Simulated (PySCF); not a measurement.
Job for PySCF: R-MP2/6-31G* on CH3NO (SMILES NC=O) with ghost functions, monomers drawn apart or pushed together.

```python
from pyscf import gto, scf, dft, mp
from pyscf.data.elements import chemcore

mol = gto.M(
    atom='''
    N    -0.34964902   -1.16597918    2.76918427
    C     0.22152887    0.03379829    3.01523463
    O     0.45380495    0.87873327    2.17572640
    H    -0.61155602   -1.39949389    1.82076738
    H    -0.51475729   -1.82281105    3.51074753
    H     0.46539529    0.18134391    4.08308669
    ghost-P   -0.46283783   -0.26473773   -0.37226288
    ghost-H    0.86824069    0.18492822   -0.52117935
    ghost-H   -0.71969000   -0.34559994   -1.76635314
    ghost-H   -1.00911237    1.02969466   -0.22386167
    ''',
    basis='6-31g*',
    cart=True,
    charge=0, spin=0, verbose=3, max_memory=1800)
mf = scf.RHF(mol)
mf.conv_tol = 1e-8
mf.max_cycle = 100
mf.kernel()
if not mf.converged:
    mf = mf.newton().run(mf.mo_coeff, mf.mo_occ)
pt = mp.MP2(mf, frozen=chemcore(mol)).run()
```

The log:

```
converged SCF energy = -168.931556308028
E(RMP2) = -169.397911095487  E_corr = -0.466354787459017
E(SCS-RMP2) = -169.38423226161  E_corr = -0.452675953581683
```

The calculation finished and met its thresholds.

Cost: roughly 1.8 core-seconds.
